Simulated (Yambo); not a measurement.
BSE-type run in Yambo on Sr₂NCl (space group R-3m, No. 166) under isotropic strain of +2 % on all lattice vectors, at zero momentum.

Quantum ESPRESSO step (PBEsol, PseudoDojo standard norm-conserving files, scalar-relativistic):
```
&CONTROL
  calculation = 'nscf'
  pseudo_dir = './pseudo'
  outdir = './out'
/
&SYSTEM
  ibrav = 0
  nat = 4
  ntyp = 3
  ecutwfc = 84.0
  ecutrho = 336.0
  occupations = 'fixed'
  force_symmorphic = .true.
  nbnd = 54
/
&ELECTRONS
  conv_thr = 4e-09
  diago_full_acc = .true.
  diago_thr_init = 1e-08
/
ATOMIC_SPECIES
N 14.0070 N.upf
Cl 35.4500 Cl.upf
Sr 87.6200 Sr.upf
CELL_PARAMETERS angstrom
  1.961287012659   1.132349584717   7.112823096816
 -1.961287012659   1.132349584717   7.112823096816
  0.000000000000  -2.264699169434   7.112823096816
ATOMIC_POSITIONS crystal
N   0.500000000000   0.500000000000   0.500000000000
Cl   0.000000000000   0.000000000000   0.000000000000
Sr   0.770430572300   0.770430572300   0.770430572300
Sr   0.229569427700   0.229569427700   0.229569427700
K_POINTS automatic
6 6 6 0 0 0
```

Yambo input:
```
rim_cut
optics
bse
bss
dipoles
em1s
RandQpts= 1000000
RandGvec= 1 Ry
FFTGvecs= 40 Ry
Chimod= "HARTREE"
BSKmod= "SEX"
BSEmod= "resonant"
BSSmod= "hs"
BSENGexx= 15 Ry
BSENGBlk= 4 Ry
% KfnQP_E
 1.16 | 1.0 | 1.0 |
%
% BSEQptR
 1 | 1 |
%
% BSEBands
 12 | 24 |
%
% BEnRange
 0.0 | 8.7 | eV
%
% BDmRange
 0.15 | 0.15 | eV
%
BEnSteps= 174
% BLongDir
 0.0 | 0.0 | 1.0 |
%
BSHayTrs= -0.02
BSSNEig= 24
WRbsWF
% BndsRnXs
 1 | 50 |
%
NGsBlkXs= 4 Ry
% LongDrXs
 1.0 | 1.0 | 1.0 |
%
```

From the report:

The dimension is k points × valence × conduction bands = 216 × 5 × 8 = 8640.
```
  [SLEPC] Approach                          : Krylov-Schur
  [SLEPC] Number of requested eigenvalues   :  24
  [SLEPC] Number of eigenvalues        [NEV]:  24
   [K] Dimension                                    :   8640
   [K] Bands                                        :  12  24
   [K] Exchange res                                 : yes
   [K] Correlation res                              : yes
   [K] W interaction is bare                        : no
   [K] RL vectors exchange                          :   641
   [K] RL vectors correlation                       :  105
   [W] Matrix size                                  :  105
   [W] Bands                                        :    1   50
   [W] Coulomb Cutoff                               : none
   [W] Hxc Kernel                                   : HARTREE
```
Lowest eigenvalues (eV; in brackets the number of states within 2 meV): 2.61 (1), 2.63 (2), 2.66 (2), 2.68 (1), 2.84 (2), 2.92 (1). They depend on the mesh, which isn't converged, and on the G0W0 scissor.

Geometry strained from the cell relaxed with PBEsol, atoms relaxed again.
